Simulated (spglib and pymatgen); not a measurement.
Space group R-3m, hexagonal axes (No. 166); a = b = 5.306 Å, c = 12.742 Å, α = β = 90.00°, γ = 120.00°

| atom | site | symmetry | x | y | z |
|---|---|---|---|---|---|
| Zr | 6c | 3m | 0.0000 | 0.0000 | 0.3755 |
| Al | 9d | .2/m | 0.5000 | 0.5000 | 0.5000 |
| Zn | 3a | -3m | 0.0000 | 0.0000 | 0.0000 |

All Zn atoms are moved by 0.15 Å along [010], the rest is kept.

**Question.** Give the symmetry of the changed crystal and its independent sites.

**Answer.** Monoclinic, point group 2 (order 2, from 12), Pearson symbol mS12. Sites in one of the equivalent settings:

Space group C2 (No. 5); a = 9.030 Å, b = 5.306 Å, c = 5.237 Å, α = γ = 90.00°, β = 124.37°

```json
[
 {"atom": "Zr", "site": "4c", "symmetry": "1", "x": "0.1245", "y": "0.5000", "z": "0.3755"},
 {"atom": "Al", "site": "4c", "symmetry": "1", "x": "0.2500", "y": "0.2500", "z": "0.0000"},
 {"atom": "Al", "site": "2b", "symmetry": "2", "x": "0.5000", "y": "0.5000", "z": "0.5000"},
 {"atom": "Zn", "site": "2a", "symmetry": "2", "x": "0.0000", "y": "0.0283", "z": "0.0000"}
]
```

Structure: Materials Project mp-1215442, relaxed with DFT. Worked out with spglib and pymatgen to 0.01 Å.
